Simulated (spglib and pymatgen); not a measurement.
```yaml
crystal:
  lattice:
    - [-4.85285, 4.85285, 4.85285]
    - [4.85285, -4.85285, 4.85285]
    - [4.85285, 4.85285, -4.85285]
  atoms:
    - { symbol: La, position: [0.87500, 0.12500, 0.75000] }
    - { symbol: La, position: [0.62500, 0.37500, 0.25000] }
    - { symbol: La, position: [0.75000, 0.87500, 0.12500] }
    - { symbol: La, position: [0.25000, 0.62500, 0.37500] }
    - { symbol: La, position: [0.12500, 0.75000, 0.87500] }
    - { symbol: La, position: [0.37500, 0.25000, 0.62500] }
    - { symbol: Te, position: [0.65002, 0.65002, 0.65002] }
    - { symbol: Te, position: [0.34998, 0.50000, 0.00000] }
    - { symbol: Te, position: [0.50000, 0.00000, 0.84998] }
    - { symbol: Te, position: [0.00000, 0.34998, 0.50000] }
    - { symbol: Te, position: [0.84998, 0.50000, 0.00000] }
    - { symbol: Te, position: [0.15002, 0.15002, 0.15002] }
    - { symbol: Te, position: [0.00000, 0.84998, 0.50000] }
    - { symbol: Te, position: [0.50000, 0.00000, 0.34998] }
```

Q: Give the reciprocal lattice vectors (with 2π) and the volume of the Brillouin zone.

A: rows in 1/Å:
```
0.0000  0.6474  0.6474
0.6474  0.0000  0.6474
0.6474  0.6474  0.0000
```

Zone volume 0.5426 Å⁻³.

Q: How many irreducible k-points remain of a Γ-centred 4×4×4 mesh, with time reversal?

A: 8 of 64.

The structure is the DFT-relaxed one (GGA, GGA+U or r2SCAN) of Materials Project entry mp-879. Analysis: spglib and pymatgen, 0.01 Å.
